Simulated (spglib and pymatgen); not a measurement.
Total pair distribution g(r) of the ideal crystal, all pairs weighted alike, broadened by a Gaussian of σ = 0.08 Å:

(r (Å), g(r)): (3.1, 0.00); (3.2, 0.12); (3.3, 2.06); (3.4, 7.68); (3.5, 6.74); (3.6, 2.85); (3.7, 0.91); (3.8, 0.09); (3.9, 0.04); (4.0, 0.67); (4.1, 2.58); (4.2, 2.09); (4.3, 0.35); (4.4, 0.01); (4.5, 0.00); (4.6, 0.00); (4.7, 0.00); (4.8, 0.00); (4.9, 0.00); (5.0, 0.00); (5.1, 0.00); (5.2, 0.01); (5.3, 0.22); (5.4, 1.82); (5.5, 3.21); (5.6, 1.20); (5.7, 0.33); (5.8, 1.16); (5.9, 1.22); (6.0, 0.75)

Problem. To which candidate does the pair distribution belong?
A) Hg, P2₁/c (No. 14), a = 6.0740 Å, b = 6.4834 Å, c = 6.2467 Å, α = γ = 90.00°, β = 113.49°
B) Hg, I4/mmm (No. 139), a = b = 4.1394 Å, c = 3.6045 Å, α = β = γ = 90.00°
C) Hg, P-1 (No. 2), a = 3.3206 Å, b = 3.4103 Å, c = 8.2955 Å, α = 95.86°, β = 96.63°, γ = 115.57°

Solution. B, Hg, I4/mmm (No. 139), a = b = 4.1394 Å, c = 3.6045 Å, α = β = γ = 90.00°

Other candidates: Hg, DFT-relaxed, Materials Project mp-1077098; Hg, DFT-relaxed, Materials Project mp-569360.

The structure is the DFT-relaxed one (GGA, GGA+U or r2SCAN) of Materials Project entry mp-569289. (spglib and pymatgen; tolerance 0.01 Å.)
